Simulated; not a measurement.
## Unnamed-code run on PbO₂ (P4_2/mnm, 6 atoms in the cell): self-consistent single point

Level of theory: LDA (PW92), PAW files made with PBE (plane waves; the unnamed code).

Input as run:

Input for the unnamed code:
```yaml
# PbO2
crystal:
  lattice:
    - [5.080374, 0.000000, 0.000000]
    - [0.000000, 5.080374, 0.000000]
    - [0.000000, 0.000000, 3.467294]
  atoms:
    - { symbol: Pb, position: [0.000000, 0.000000, 0.000000] }
    - { symbol: Pb, position: [0.500000, 0.500000, 0.500000] }
    - { symbol: O, position: [0.307430, 0.307430, 0.000000] }
    - { symbol: O, position: [0.692570, 0.692570, 0.000000] }
    - { symbol: O, position: [0.192570, 0.807430, 0.500000] }
    - { symbol: O, position: [0.807430, 0.192570, 0.500000] }
basis:
  ecutwfc: 420.0
kpoints:
  mp_grid: { grid: [5, 5, 8] }
hamiltonian:
  xc: lda
  pseudopotentials: { paw: { folder: ./paw }, kind: paw }
scf:
  occupations: { method: fermi_dirac, width: 0.136 }
output:
  forces: true
  eigenvalues: true
  stress: true
```

Output, abridged:

```
WARN dft: RAYON_NUM_THREADS=1 ignored (pool sized by the plan → 1); use --threads N
Pseudopotentials: kind: paw
Pseudopotential: Pb, paw, valence charge 14
Pseudopotential: O, paw, valence charge 6
Crystal: 6 atoms, lattice volume = 89.492 Å³
Basis set: ecut = 420 eV, 1755 PW (Γ)
Bands: 32, of which v1, the nominal top of the filled ones, is band 26 counted from 1 (25 counted from 0)
Symmetry: 16 space group operations
Space group: P42/mnm (ITA 136), of the structure as read, at distance tolerance 4.5e-5 Å
k-points: 30 of 200
PAW frozen core: Pb, regenerated for the run's functional, and the local potential with it
PAW frozen core: O, regenerated for the run's functional, and the local potential with it
Initial density: superposition of atomic densities (chi_scale 0.1, normalization cell, long waves kept (reshape's long-wave potential 0.00 eV rms))
Initial wavefunctions: pseudopotential atomic-orbital guess
Eigensolver: davidson
Functional: x = slater, c = lda
SCF iter   1: F=—  HF=-25424.870691 eV  |F-HF|=—  |Δ(HF+E_count)|=         —  Δρ=6.43e-2  dr2=2.77e0  ethr=3.10e-3  ⟨swp⟩=6.1  Hψ=4136  notcnv=0
all-band conjugate gradients solve this SCF's bands
preconditioner: auto → Kerker (q_TF=auto, 2.492 Å⁻¹)
SCF iter   2: F=—  HF=-25424.394706 eV  |F-HF|=—  |Δ(HF+E_count)|=   4.76e-1  Δρ=3.65e-2  dr2=9.27e-1  ethr=3.10e-3  ⟨swp⟩=2.2  Hψ=1375  notcnv=0  defer=5
preconditioner: auto → Resta (q_TF=auto, 2.492 Å⁻¹)
SCF iter   3: F=—  HF=-25424.113320 eV  |F-HF|=—  |Δ(HF+E_count)|=   2.81e-1  Δρ=4.04e-3  dr2=1.29e-2  ethr=1.78e-3  ⟨swp⟩=2.8  Hψ=1738  notcnv=0  defer=5
SCF iter   4: F=—  HF=-25424.116198 eV  |F-HF|=—  |Δ(HF+E_count)|=   2.88e-3  Δρ=8.60e-4  dr2=6.08e-4  ethr=2.48e-5  ⟨swp⟩=2.4  Hψ=1619  notcnv=0
SCF iter   5: F=—  HF=-25424.116315 eV  |F-HF|=—  |Δ(HF+E_count)|=   1.18e-4  Δρ=1.35e-4  dr2=2.25e-5  ethr=1.17e-6  ⟨swp⟩=1.7  Hψ=1124  notcnv=0
SCF iter   6: F=—  HF=-25424.116324 eV  |F-HF|=—  |Δ(HF+E_count)|=   8.98e-6  Δρ=2.51e-5  dr2=8.67e-7  ethr=4.33e-8  ⟨swp⟩=2.2  Hψ=1417  notcnv=0
SCF iter   7: F=-25424.116324 eV  HF=-25424.116324 eV  |F-HF|=7.91e-9  |Δ(HF+E_count)|=   6.43e-8  Δρ=7.32e-6  dr2=4.51e-8  ethr=1.92e-10  ⟨swp⟩=8.8  Hψ=5183  notcnv=0
SCF 1 converged in 7 iterations: F = -25424.116324 eV  dr2 = 4.51e-8
SCF converged after 7 iterations
Free energy (F): -25424.116324 eV
Harris-Foulkes:  -25424.116324 eV  (|F-HF|=7.91e-9)
Internal energy: -25424.061620 eV  (E = F + TS)
E sigma→0 (E₀):  -25424.088972 eV
Entropy (-TS):   -0.054704 eV (-9.117 meV/atom)
Fermi energy:    7.125530 eV
--- Per-component energies (eV) ---
  E_band       = -132.490578
  E_kinetic    = 1250.748795
  E_local      = -3452.801827  (includes V_loc(G=0)·N_el)
  E_nonlocal   = 849.636757
  E_hartree    = 1299.201510
  E_xc         = -675.861166
  E_vxc        = -622.798866  (∫ρ·V_xc dr)
  E_paw        = -20807.783995  (= ΣΔE_a)
  E_vpaw       = -755.680067  (= ΣTr[D̂ρ^β])
  E_aug_tail   = 0.002978  (compensation charges beyond the density's cutoff)
  E_ewald      = -3887.437110
  E_core_change = 0.232438  (= ΣΔE_core)
  E_smearing   = -0.054704  (= −TS)
  E_closure    = 0.000000  (closes the sum)
  Σ components = -25424.116324   (vs F -25424.116324, Δ=0.00e0)
--- Forces (eV/Å), atoms counted from 1 ---
  atom   1  Pb     0.00000000    -0.00000000     0.00000000
  atom   2  Pb     0.00000000     0.00000000     0.00000000
  atom   3  O      0.10214431     0.10214431     0.00000000
  atom   4  O     -0.10214431    -0.10214431     0.00000000
  atom   5  O     -0.10214431     0.10214431     0.00000000
  atom   6  O      0.10214431    -0.10214431     0.00000000
  max |Σ_I F_I| component: 2.78e-17 eV/Å
--- Stress (GPa, compression-positive) ---
       -8.734935       0.000000       0.000000
        0.000000      -8.734935       0.000000
        0.000000       0.000000     -11.105230
  P = ⅓ Tr σ = -9.5250 GPa (-95.250 kbar)
  The stress holds the Pulay correction. Without it, at fixed plane waves, as pw.x and ABINIT print it: P = -10.0263 GPa
--- Band table (eV; the first three rows and the last of 30) ---
  k-point 0: bands = ["-10.8123", "-10.7812", "-9.1385", "-9.1385", "-8.4949", "-8.3180", "-8.2930", "-8.2930", "-8.1320", "-8.0379", "-8.0092", "-7.9922", "-7.9922", "-5.9795", "-1.1149", "3.6869", "3.7365", "3.7365", "4.5022", "4.9615", "5.1970", [...]
  k-point 1: bands = ["-10.7011", "-10.6995", "-9.4941", "-9.4941", "-8.4705", "-8.2812", "-8.1236", "-8.0476", "-8.0476", "-8.0321", "-8.0102", "-7.8217", "-7.8217", "-6.0883", "-1.1730", "3.3214", "3.6473", "3.8464", "3.8464", "5.0257", "5.4026", [...]
  k-point 2: bands = ["-10.4918", "-10.4149", "-9.9591", "-9.9591", "-8.3802", "-8.1874", "-8.1012", "-8.0749", "-8.0749", "-8.0146", "-8.0141", "-7.1721", "-7.1721", "-6.4294", "-1.2331", "1.8369", "3.6141", "4.0805", "4.0805", "4.9427", "4.9427", [...]
  k-point 29: bands = ["-10.5386", "-10.4052", "-10.0528", "-9.8272", "-8.1454", "-8.1387", "-8.0361", "-8.0342", "-7.9943", "-7.9862", "-7.8098", "-7.5656", "-6.4600", "-6.3096", "-0.8503", "-0.7356", "3.1264", "3.1583", "3.7870", "4.9327", [...]
```

The run converged in 7 iterations.

The starting cell comes from a database of computed structures (which also holds hypothetical and non-ambient phases and stackings), without a prior relaxation at this level. Its lattice was rescaled by a random factor within 2.5 % of one. Spin-orbit coupling is off. With a pressure of about -10 GPa the cell is away from its equilibrium volume at this level. The unnamed code's pressure includes its estimate of the finite-basis (Pulay) stress. Without the estimate this run gives -10.03 GPa. The run gives no clean gap (levels at the Fermi energy touch, overlap or are partly filled at this smearing), which alone does not show that the compound is a metal.
